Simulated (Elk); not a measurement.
## How KScS2 absorbs and reflects light

Aim: the dielectric function of KScS2, and the optical constants that follow from it.

Main program and level: Elk 11.2.3 (patched build); DFT, PBE, all-electron APW+lo, Dirac cores, scalar-relativistic bands, independent-particle optical response without local fields.

## 1. The starting structure

The structure is trigonal, space group R-3m (No. 166). Conventional cell: a = 3.811 Å, b = 3.811 Å, c = 21.719 Å, α = 90.00°, β = 90.00°, γ = 120.00°. Sc has 6 S at 2.61 Å nearest. K has 6 S at 3.13 Å nearest. Nearest to S lie 3 Sc at 2.61 Å and 3 K at 3.13 Å. Farther neighbours and most contacts between anions are not listed.

## 2. Ground state

First the ground state: is it a metal or has it a gap?

This step: DFT, PBE, all-electron APW+lo, Dirac cores, scalar-relativistic bands, ground state (Elk 11.2.3 (patched build)).

elk.in

```
tasks
  0
  120

xctype
  20

nempty
  14

lorbcnd
  .true.

rgkmax
  7.0

swidth
  0.0018375

maxscl
  100

epsengy
  1e-05

sppath
  './'

avec
  3.600495185271 2.078746864432 13.680987233645
  -3.600495185271 2.078746864432 13.680987233645
  0.000000000000 -4.157493728864 13.680987233645

atoms
  3
  'Sc.in'
  1
  0.500000000000 0.500000000000 0.500000000000   0.000 0.000 0.000
  'K.in'
  1
  0.000000000000 0.000000000000 0.000000000000   0.000 0.000 0.000
  'S.in'
  2
  0.768870000000 0.768870000000 0.768870000000   0.000 0.000 0.000
  0.231130000000 0.231130000000 0.231130000000   0.000 0.000 0.000

ngridk
  10 10 10
```

Launch:

```sh
$ OMP_NUM_THREADS=4 elk
```

Numbers of over 12 decimals in the logs are rounded to 6 here.

Output:

```text
┌─────────────────────────┐
│ Elk code version 11.2.3 │
└─────────────────────────┘

All units are atomic (Hartree, Bohr, etc.)

┌─────────────────────────────────────────────────┐
│ Ground-state run starting from atomic densities │
└─────────────────────────────────────────────────┘

Lattice vectors :
   3.600495185       2.078746864       13.68098723
  -3.600495185       2.078746864       13.68098723
   0.000000000      -4.157493729       13.68098723

Reciprocal lattice vectors :
  0.8725446062      0.5037638633      0.1530880094
 -0.8725446062      0.5037638633      0.1530880094
  0.1491690040E-16  -1.007527727      0.1530880094

Unit cell volume      :    614.3735776
Brillouin zone volume :   0.4037449241

Muffin-tin inner radius fraction :   0.1000000000E-01

Nuclei treated as point charges

Species : 1 (Sc)
 parameters loaded from : Sc.in
 name : scandium
 nuclear charge    :   -21.00000000
 electronic charge :    21.00000000
 atomic mass :    81949.61073
 muffin-tin radius :    2.400000000
 number of radial points in muffin-tin :    993
 inner part over the whole radius :   0.9898716403E-02
 number on inner part of muffin-tin    :    698
 approximate nuclear radius :   0.6711386133E-04
 number of mesh points to nuclear radius :    323
 atomic positions (lattice), magnetic fields (Cartesian) :
  1 :   0.00000000  0.00000000  0.00000000    0.00000000  0.00000000  0.00000000

Species : 2 (K)
 parameters loaded from : K.in
 name : potassium
 nuclear charge    :   -19.00000000
 electronic charge :    19.00000000
 atomic mass :    71271.84090
 muffin-tin radius :    2.400000000
 number of radial points in muffin-tin :    993
 inner part over the whole radius :   0.9891652203E-02
 number on inner part of muffin-tin    :    697
 approximate nuclear radius :   0.6514746337E-04
 number of mesh points to nuclear radius :    319
 atomic positions (lattice), magnetic fields (Cartesian) :
  1 :   0.50000000  0.50000000  0.50000000    0.00000000  0.00000000  0.00000000

Species : 3 (S)
 parameters loaded from : S.in
 name : sulphur
 nuclear charge    :   -16.00000000
 electronic charge :    16.00000000
 atomic mass :    58450.91931
 muffin-tin radius :    2.200000000
 number of radial points in muffin-tin :    793
 inner part over the whole radius :   0.9890556315E-02
 number on inner part of muffin-tin    :    554
 approximate nuclear radius :   0.6195814986E-04
 number of mesh points to nuclear radius :    251
 atomic positions (lattice), magnetic fields (Cartesian) :
  1 :   0.26887000  0.26887000  0.26887000    0.00000000  0.00000000  0.00000000
  2 :  -0.26887000 -0.26887000 -0.26887000    0.00000000  0.00000000  0.00000000

Total number of atoms per unit cell :    4
Total muffin-tin volume :    205.0161478
 ratio of muffin-tin to unit cell volume :   0.3336994872

Spin treatment :
 spin-unpolarised

Number of Bravais lattice symmetries :   12
Number of crystal symmetries         :   12
Crystal has inversion symmetry
Real symmetric eigensolver will be used

k-point grid :     10    10    10
k-point offset :    0.000000000       0.000000000       0.000000000
k-point set is reduced with full crystal symmetry group
Total number of k-points :      116

Muffin-tin radius times maximum |G+k| :    7.000000000
 using average radius
Maximum |G+k| for APW functions       :    3.043478261
Maximum (1/2)|G+k|²                   :    4.631379962
Maximum |G| for potential and density :    12.00000000
Constant for pseudocharge density :    7
 order of it for each species :   14  14  14
 order of it for pair densities of each species (exact exchange by exxq0 0: 14) :   11  11   8
Radial integration step length :    1

G-vector grid sizes :     56    56    56
Number of G-vectors :    17963

Maximum angular momentum used for
 APW functions            :    8
 outer part of muffin-tin :    6
 inner part of muffin-tin :    2

Total nuclear charge    :   -72.00000000
Total core charge       :    40.00000000
Total valence charge    :    32.00000000
Total excess charge     :    0.000000000
Total electronic charge :    72.00000000

Effective Wigner radius, rₛ :    1.267662981

Number of empty states         :     56
Total number of valence states :     73
Total number of core states    :     40

Conduction state local-orbitals added automatically
Third-order local-orbitals added for an l without core states : F
Total number of local-orbitals :    227

Exchange-correlation functional :     20     0     0
 Perdew-Burke-Ernzerhof, Phys. Rev. Lett. 77, 3865 (1996)
 gradient requirement :    1
 generalised gradient approximation (GGA)

Smearing type :    3
 Fermi-Dirac
Smearing width :   0.1837500000E-02
Effective electronic temperature (K) :    580.2366081

Mixing type :    3
 Broyden mixing, J. Phys. A: Math. Gen. 17, L317 (1984)

Kohn-Sham potential initialised from atomic data

┌──────────────────────────────┐
│ Self-consistent loop started │
└──────────────────────────────┘

┌─────────────────┐
│ Loop number : 1 │
└─────────────────┘

Energies :
 Fermi                       :     0.37709932788158E-01
 sum of occupied eigenvalues :     -1248.3367516637
 electron kinetic            :      2179.1213189301
 core electron kinetic       :      2062.1433450146
 Coulomb                     :     -4220.9105560144
 Coulomb potential           :     -3260.7086368660
 nuclear-nuclear             :     -334.17148699754
 electron-nuclear            :     -4520.7723690945
 Hartree                     :      634.03330007770
 Madelung                    :     -2590.5562375814
 xc potential                :     -166.74943372773
 exchange                    :     -121.07956135658
 correlation                 :     -2.903198
 electron entropic           :    -0.39797387058531E-11
 total energy                :     -2165.7719965343

Density of states at Fermi energy :   0.5468024580E-07
 (states/Hartree/unit cell)

Estimated indirect band gap :   0.1074910926
 from k-point 1 to k-point 31
Estimated direct band gap   :   0.1364374521
 at k-point 101

Charges :
 core                        :    40.00000000
 valence                     :    32.00000000
 interstitial                :    5.999645811
 muffin-tins (core leakage)
  species : 1 (Sc)
   atom 1                    :    18.76282899     ( -0.2162824693E-06)
  species : 2 (K)
   atom 1                    :    17.55908041     ( -0.1020055027E-06)
  species : 3 (S)
   atom 1                    :    14.83922240     (  0.6943813715E-04)
   atom 2                    :    14.83922240     (  0.6943813715E-04)
 total in muffin-tins        :    66.00035419
 total calculated charge     :    71.99881613
 total charge                :    72.00000000
 error                       :   0.1183869288E-02

┌─────────────────┐
│ Loop number : 2 │
└─────────────────┘

Energies :
 Fermi                       :     0.39288235167846E-01
 sum of occupied eigenvalues :     -1248.2737519559
 electron kinetic            :      2178.7087406947
 core electron kinetic       :      2061.8619824382
 Coulomb                     :     -4220.9023919602
 Coulomb potential           :     -3260.6964857843
 nuclear-nuclear             :     -334.17148699754
 electron-nuclear            :     -4520.7677929282
 Hartree                     :      634.03688796552
 Madelung                    :     -2590.5541490681
 xc potential                :     -166.28600686627
 exchange                    :     -121.07815357678
 correlation                 :     -2.903316
 electron entropic           :    -0.39781853869133E-11
 total energy                :     -2166.1751203781

Density of states at Fermi energy :   0.5468510593E-07
 (states/Hartree/unit cell)

Estimated indirect band gap :   0.1065005119
 from k-point 1 to k-point 31
Estimated direct band gap   :   0.1354988248
 at k-point 101

Charges :
 core                        :    40.00000000
 valence                     :    32.00000000
 interstitial                :    6.003896823
 muffin-tins (core leakage)
  species : 1 (Sc)
   atom 1                    :    18.76883331     ( -0.2162864075E-06)
  species : 2 (K)
   atom 1                    :    17.56012446     ( -0.1020225984E-06)
  species : 3 (S)
   atom 1                    :    14.83357271     (  0.6949925193E-04)
   atom 2                    :    14.83357271     (  0.6949925193E-04)
 total in muffin-tins        :    65.99610318
 total calculated charge     :    71.99881613
 total charge                :    72.00000000
 error                       :   0.1183873380E-02

RMS change in Kohn-Sham potential (target) :   0.4223826710     (  0.1000000000E-05)
Absolute change in total energy (target)   :   0.4031238438     (  0.1000000000E-04)

[... 13 loops left out ...]

┌──────────────────┐
│ Loop number : 16 │
└──────────────────┘

Energies :
 Fermi                       :     0.169038
 sum of occupied eigenvalues :     -1240.9686542721
 electron kinetic            :      2179.1745751142
 core electron kinetic       :      2061.3636768120
 Coulomb                     :     -4220.2429287992
 Coulomb potential           :     -3259.7934169328
 nuclear-nuclear             :     -334.17148699754
 electron-nuclear            :     -4520.3182037386
 Hartree                     :      634.24676193694
 Madelung                    :     -2590.3462203328
 xc potential                :     -160.34981245354
 exchange                    :     -121.02970826765
 correlation                 :     -2.907967
 electron entropic           :    -0.39745304422029E-10
 total energy                :     -2165.0060289668

Density of states at Fermi energy :   0.6023057084E-06
 (states/Hartree/unit cell)

Estimated indirect band gap :   0.6432719080E-01
 from k-point 1 to k-point 31
Estimated direct band gap   :   0.9125786588E-01
 at k-point 1

Charges :
 core                        :    40.00000000
 valence                     :    32.00000000
 interstitial                :    6.140977810
 muffin-tins (core leakage)
  species : 1 (Sc)
   atom 1                    :    19.04809171     ( -0.2163677486E-06)
  species : 2 (K)
   atom 1                    :    17.62362693     ( -0.1014903113E-06)
  species : 3 (S)
   atom 1                    :    14.59365178     (  0.7079382172E-04)
   atom 2                    :    14.59365178     (  0.7079382172E-04)
 total in muffin-tins        :    65.85902219
 total calculated charge     :    71.99885113
 total charge                :    72.00000000
 error                       :   0.1148874739E-02

RMS change in Kohn-Sham potential (target) :   0.8946964140E-07 (  0.1000000000E-05)
Absolute change in total energy (target)   :   0.7772443496E-05 (  0.1000000000E-04)

Convergence targets achieved

┌──────────────────┐
│ Loop number : 17 │
└──────────────────┘

Energies :
 Fermi                       :     0.169038
 sum of occupied eigenvalues :     -1240.9686535700
 electron kinetic            :      2179.1745756227
 core electron kinetic       :      2061.3636765334
 Coulomb                     :     -4220.2429290192
 Coulomb potential           :     -3259.7934158860
 nuclear-nuclear             :     -334.17148699754
 electron-nuclear            :     -4520.3182051118
 Hartree                     :      634.24676309015
 Madelung                    :     -2590.3462210762
 xc potential                :     -160.34981330674
 exchange                    :     -121.02970832229
 correlation                 :     -2.907967
 electron entropic           :    -0.39745494719799E-10
 total energy                :     -2165.0060287321

Density of states at Fermi energy :   0.6023087165E-06
 (states/Hartree/unit cell)

Estimated indirect band gap :   0.6432717107E-01
 from k-point 1 to k-point 31
Estimated direct band gap   :   0.9125783679E-01
 at k-point 1

Charges :
 core                        :    40.00000000
 valence                     :    32.00000000
 interstitial                :    6.140977610
 muffin-tins (core leakage)
  species : 1 (Sc)
   atom 1                    :    19.04809186     ( -0.2163674591E-06)
  species : 2 (K)
   atom 1                    :    17.62362692     ( -0.1014898228E-06)
  species : 3 (S)
   atom 1                    :    14.59365180     (  0.7079381837E-04)
   atom 2                    :    14.59365180     (  0.7079381837E-04)
 total in muffin-tins        :    65.85902239
 total calculated charge     :    71.99885113
 total charge                :    72.00000000
 error                       :   0.1148874946E-02

┌──────────────────────────────┐
│ Self-consistent loop stopped │
└──────────────────────────────┘

Wrote STATE.OUT
```

Run time: 55 s. Hardware: 4 threads of Arm Neoverse V2, shared host; peak memory 0.29 GiB; 3.5 min of CPU time.

Read-outs, printed or worked out from the files:

```
total energy           : -2165 Ha
Fermi energy           : 4.600 eV
DOS at the Fermi level : 2.21e-8 states/eV/cell
gap on the k-mesh      : 1.750 eV
direct gap on the mesh : 2.483 eV
```

There is a gap, 1.75 eV on this mesh (points off the mesh can give less), so no carriers' term is needed.

## 3. Independent particles

With the density converged, the vertical transitions are summed over the zone.

This step: DFT, PBE, all-electron APW+lo, Dirac cores, scalar-relativistic bands, independent-particle optical response without local fields (Elk 11.2.3 (patched build)).

elk.in: that of step 2 with these lines changed.

```diff
@@ -1,4 +1,7 @@
 tasks
-  0
-  120
+  121
+
+optcomp
+  1 1
+  3 3
 
@@ -17,9 +20,7 @@
 swidth
-  0.0018375
+  0.0055124
 
-maxscl
-  100
-
-epsengy
-  1e-05
+wplot
+  400 100 0
+  0.0 0.80849
```

Launch:

```sh
$ OMP_NUM_THREADS=4 elk
```

Output:

```text
┌─────────────────────────────────┐
│ Elk code version 11.2.3 started │
└─────────────────────────────────┘

Info(readinput): the functional depends on the density's gradient
 muffin-tin radial points multiplied by    2.00000
 (not where nrmtscf is given)

┌────────────────────┐
│ Current task : 121 │
└────────────────────┘

Info(findsymcrys): atomic basis shift (lattice) :
  0.5000000000      0.5000000000      0.5000000000
See GEOMETRY.OUT for new atomic positions

Info(dielectric):
 dielectric tensor written to EPSILON_ij.OUT
 optical conductivity written to SIGMA_ij.OUT
 for components
  i = 1, j = 1
  i = 3, j = 3

┌──────────────────┐
│ Elk code stopped │
└──────────────────┘
```

Wall time 7.6 s (4 threads); peak memory 0.07 GiB.

Read-outs, printed or worked out from the files:

* electronic dielectric constant ε∞, mean over x, y and z (by symmetry where fewer were run): 6.195
* main peak of Im epsilon, first axis: 2.928 eV

The Im ε has structure finer than the step of the table below, so its rows give means over 1 eV, whole bins alone (the curve runs from 0 to 21.9 eV). Peaks (eV: height): E ∥ x 2.9: 8.32, 4.7: 7.87, 7.6: 4.07; E ∥ z 4.8: 7.53, 7.8: 5.71.

Values under the direct gap are tails of Lorentzian lines. The Im ε by photon energy; means over each step:

```tsv
photon energy (eV)	E ∥ x	E ∥ z
1	0.123	0.0635
2	0.836	0.276
3	6.71	2.71
4	4.72	3.64
5	7.04	6.49
6	5.22	4.77
7	3.19	4.84
8	3.60	4.80
9	2.79	3.24
10	2.78	2.80
11	2.09	2.26
12	1.63	1.77
13	1.38	1.33
14	1.02	0.968
15	0.699	0.552
16	0.505	0.534
17	0.556	0.466
18	0.748	0.391
19	0.780	0.405
20	0.565	0.682
21	0.652	0.859
```

The Re ε by photon energy:

```tsv
photon energy (eV)	E ∥ x	E ∥ z
0.0	6.56	5.47
0.5	6.64	5.51
1.0	6.90	5.66
1.5	7.45	5.93
2.0	8.60	6.45
2.5	11.3	7.59
3.0	6.89	7.52
3.5	3.59	6.49
4.0	5.60	6.21
4.5	5.88	7.64
5.0	2.09	3.53
5.5	1.35	2.57
6.0	0.243	1.80
6.5	-0.268	2.41
7.0	0.938	1.95
7.5	1.34	1.70
8.0	0.532	-0.481
8.5	-0.00179	-0.128
9.0	0.623	-0.205
9.5	0.297	-0.212
10.0	0.0346	0.0625
10.5	-0.341	-0.485
11.0	-0.143	-0.417
11.5	-0.292	-0.390
12.0	-0.287	-0.550
12.5	-0.108	-0.374
13.0	-0.166	-0.483
13.5	-0.236	-0.325
14.0	-0.0936	-0.293
14.5	-0.0943	-0.305
15.0	-0.0562	-0.0109
15.5	0.153	0.177
16.0	0.323	0.225
16.5	0.480	0.300
17.0	0.596	0.400
17.5	0.660	0.435
18.0	0.733	0.545
18.5	0.568	0.629
19.0	0.493	0.793
19.5	0.336	0.894
20.0	0.608	0.926
20.5	0.575	0.798
21.0	0.574	0.791
21.5	0.489	0.607
```

The reflectivity at normal incidence has structure finer than the step of the table below, so its rows give means over 1 eV, whole bins alone (the curve runs from 0 to 21.9 eV). Peaks (eV: height): E ∥ x 2.9: 33.8, 4.8: 32.2, 8.3: 26.2, 10.3: 26.6, 19.3: 9.03; E ∥ z 4.8: 30.9, 8.0: 33.5, 11.8: 28.5, 14.5: 30.0.

Table of reflectivity at normal incidence by photon energy; means over each step:

```tsv
photon energy (eV)	E ∥ x (%)	E ∥ z (%)
1	20.2	16.7
2	24.8	19.2
3	31.1	23.4
4	23.8	23.0
5	30.9	28.8
6	30.7	23.6
7	20.2	24.2
8	24.2	30.2
9	20.0	26.3
10	23.9	24.9
11	23.0	25.4
12	22.4	27.1
13	20.8	25.8
14	20.4	26.2
15	18.6	20.2
16	8.44	10.5
17	3.97	6.56
18	4.68	3.60
19	7.41	1.67
20	4.73	2.87
21	5.14	4.92
```

The loss function −Im 1/ε at q → 0 has structure finer than the step of the table below, so its rows give means over 0.5 eV, whole bins alone (the curve runs from 0 to 21.9 eV). Peaks (eV: height): E ∥ x 15.51: 1.74, 19.53: 1.28; E ∥ z 15.13: 1.92.

Values under the direct gap are tails of Lorentzian lines. The loss function −Im 1/ε at q → 0 by energy loss; means over each step:

```tsv
energy loss (eV)	E ∥ x	E ∥ z
0.5	0.00113	9.0e-4
1.0	0.00243	0.00190
1.5	0.00422	0.00321
2.0	0.00771	0.00546
2.5	0.0237	0.0143
3.0	0.0714	0.0485
3.5	0.123	0.0677
4.0	0.0890	0.0675
4.5	0.0865	0.0656
5.0	0.129	0.113
5.5	0.153	0.149
6.0	0.187	0.182
6.5	0.278	0.173
7.0	0.298	0.172
7.5	0.242	0.176
8.0	0.270	0.201
8.5	0.350	0.270
9.0	0.347	0.317
9.5	0.335	0.341
10.0	0.348	0.353
10.5	0.423	0.383
11.0	0.475	0.432
11.5	0.511	0.455
12.0	0.609	0.529
12.5	0.666	0.624
13.0	0.722	0.685
13.5	0.791	0.818
14.0	1.02	0.926
14.5	1.07	1.28
15.0	1.48	1.83
15.5	1.68	1.68
16.0	1.40	1.53
16.5	1.07	1.48
17.0	0.838	1.24
17.5	0.762	1.15
18.0	0.713	0.869
18.5	0.831	0.700
19.0	0.921	0.510
19.5	1.19	0.478
20.0	0.859	0.525
20.5	0.856	0.630
21.0	0.896	0.651
21.5	0.963	0.759
```

Table of refractive index n and extinction k by photon energy:

```tsv
photon energy (eV)	n, E ∥ x	k, E ∥ x	n, E ∥ z	k, E ∥ z
0	2.56	0	2.34	0
1	2.63	0.0219	2.38	0.0127
2	2.93	0.0939	2.54	0.0436
3	2.96	1.38	2.81	0.600
4	2.49	0.776	2.57	0.627
5	2.16	1.61	2.35	1.41
6	1.66	1.59	1.81	1.22
7	1.44	1.07	1.93	1.33
8	1.45	1.25	1.50	1.65
9	1.32	1.06	1.21	1.30
10	1.21	1.20	1.22	1.19
11	0.982	1.05	0.974	1.17
12	0.815	0.976	0.789	1.08
13	0.777	0.878	0.674	0.968
14	0.655	0.722	0.608	0.814
15	0.552	0.601	0.517	0.527
16	0.683	0.379	0.644	0.436
17	0.837	0.322	0.723	0.350
18	0.947	0.406	0.777	0.242
19	0.852	0.483	0.914	0.207
20	0.836	0.302	1.02	0.334
21	0.838	0.359	0.986	0.427
```

From ε follow the optical constants at some laser and lamp lines:

```tsv
wavelength (nm)	n x	k x	R (%) x	1/α x	n z	k z	R (%) z	1/α z
1550	2.60	0.016	19.8	7.5 µm	2.36	0.010	16.4	13 µm
1064	2.65	0.027	20.5	3.1 µm	2.39	0.016	16.9	5.4 µm
633	2.91	0.087	23.9	581 nm	2.53	0.041	18.8	1.2 µm
532	3.21	0.225	27.7	188 nm	2.66	0.081	20.6	524 nm
450	3.41	1.013	33.4	35 nm	2.88	0.344	24.1	104 nm
365	2.35	1.300	27.2	22 nm	2.62	0.620	22.3	47 nm
193	1.32	1.468	30.0	10 nm	1.95	1.153	22.2	13 nm
```

Below the direct gap, k and the depth come from the tails of the Lorentzian lines, not from transitions.

Rows near the edge hang on the gap, which this functional as a rule makes too small, and phonon-assisted absorption is left out.

## 4. Outcome

```yaml
electronic_dielectric_constant_eps_infinity_mean_over_x_y_and_z_by_symmetry_where_fewer_were_run_independent_particles: 6.19
main_peak_of_im_epsilon_first_axis: 2.93 eV
```

At this level (PBE, independent particles) KScS2 has a mean ε∞ = 6.19 and n = 2.60 at 1550 nm (E ∥ x), and Im ε peaks at 2.9 eV (E ∥ x). On the mesh the gap is 1.75 eV and the least direct gap 2.48 eV, so on this mesh the band edges lie at different points. Distinct maxima of Im ε, read by a parabola through the highest points, lie at 2.93 eV (8.3), 4.65 eV (7.9), 7.60 eV (4.1) and 9.40 eV (3.0) for E ∥ x. The static values by axis are 6.56 (x), 5.47 (z). Excitons and phonon-assisted transitions are missing, and so are local fields; PBE gaps are as a rule too small, which pulls the onset down and ε∞ up. The sum runs over mesh points, so small or evenly spaced maxima can still be ripples of the mesh. Besides steps told in other documents, this task had 3 steps that ran out of time; those not told in a step above aren't shown.

[Machine, clock and banner lines and Python warnings are left out of the logs.]

[Logs are printed without paths, hosts, clocks, repeated set-up lines and the standing remarks that a program may print on its own settings, such as how far it seeks lower states.]

[Hosts, paths, dates, database ids (printed as entryN), source tags and the programs' standing remarks are cut or masked in the printed files.]
